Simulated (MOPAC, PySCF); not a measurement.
The same groups moved round the core (quinoline silyl+boryl). Gas-phase values, no solvent. One relaxed conformer stands for each flexible species; it need not be the lowest. Strings in code marks are SMILES.

Quantity: electronic energy of isomers of C9H10BNSi relative to `Bc1cc([SiH3])c2ncccc2c1`, in eV. Semi-empirical values (MOPAC) are differences of heats of formation.

Level 1: PBE-D3(BJ)/def2-TZVP // PBE-D3(BJ)/def2-SVP (PySCF)
Level 2: PBE/6-31G* // PBE-D3(BJ)/def2-SVP (PySCF)
Level 3: HF/STO-3G // PBE-D3(BJ)/def2-SVP (PySCF)
Level 4: AM1 // PBE-D3(BJ)/def2-SVP (MOPAC)

| species | level 2 | level 3 | level 4 |
|---|---|---|---|
| `Bc1cc2ccccc2nc1[SiH3]` | 0.210 | 0.139 | -0.104 |
| `Bc1c([SiH3])ccc2ncccc12` | 0.225 | 0.311 | 0.180 |
| `Bc1cc2cccnc2cc1[SiH3]` | 0.157 | 0.179 | 0.067 |
| `Bc1cc([SiH3])nc2ccccc12` | 0.284 | 0.201 | -0.046 |
| `Bc1ccc([SiH3])c2cccnc12` | 0.231 | 0.195 | 0.147 |
| `Bc1c([SiH3])ccc2cccnc12` | 0.276 | 0.293 | 0.141 |
| `Bc1cc([SiH3])c2cccnc2c1` | 0.154 | 0.144 | 0.086 |
| `Bc1cc([SiH3])cc2cccnc12` | 0.195 | 0.142 | 0.026 |

Question: What does level 1 give for each, and how far do the other levels lie from it on average?

Answer: 
- `Bc1cc2ccccc2nc1[SiH3]`: 0.177
- `Bc1c([SiH3])ccc2ncccc12`: 0.179
- `Bc1cc2cccnc2cc1[SiH3]`: 0.122
- `Bc1cc([SiH3])nc2ccccc12`: 0.273
- `Bc1ccc([SiH3])c2cccnc12`: 0.194
- `Bc1c([SiH3])ccc2cccnc12`: 0.243
- `Bc1cc([SiH3])c2cccnc2c1`: 0.116
- `Bc1cc([SiH3])cc2cccnc12`: 0.181
Mean absolute difference from level 1, which has limits of its own, over these rows (drawn at random from the members that have all these levels): level 2 0.031 eV, level 3 0.052 eV, level 4 0.124 eV.
